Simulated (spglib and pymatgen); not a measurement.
This cell was written in a non-standard basis with a shifted origin.

```xyz
11
Lattice="-3.7764 -3.8026 0.0000 0.2957 -3.8026 5.1092 -3.7764 3.8026 0.0000" Properties=species:S:1:pos:R:3 pbc="T T T"
F     -1.8363    -0.5017     3.3304
F     -1.9433    -0.5017     0.0973
F     -3.5175    -2.9528     0.2771
F     -5.3612    -0.5017     2.6452
F     -3.6532    -2.2547     2.9252
F     -3.6532     1.2513     2.9252
F     -3.5175     1.9494     0.2771
Hf    -3.7738    -0.5017     3.9726
Na    -1.7567    -2.2638     1.6060
Na    -3.4617    -4.3043     3.8847
Na    -5.5331    -2.5422     1.6060
```

**Question.** Reduce this cell to its standard setting and name the space group.

**Answer.** Monoclinic, point group m, Pearson symbol mS22; the primitive cell holds 11 atoms. Sites, in one of the equivalent choices of origin:

Space group Cm (No. 8); a = 7.553 Å, b = 7.605 Å, c = 6.182 Å, α = 90.00°, β = 124.27°, γ = 90.00°

```csv
atom,site,symmetry,x,y,z
Na,4b,1,0.4938,0.2683,0.4910
Na,2a,m,0.0140,0.5000,0.0450
Hf,2a,m,0.0474,0.0000,0.0278
F,2a,m,0.3488,0.5000,0.1535
F,4b,1,0.1259,0.2305,0.2328
F,4b,1,0.3468,0.3223,0.7511
F,2a,m,0.3773,0.0000,0.2876
F,2a,m,0.1546,0.0000,0.7863
```

Coordinates from mp-34579 of the Materials Project (computed, not measured). By spglib and pymatgen, symprec 0.01 Å.
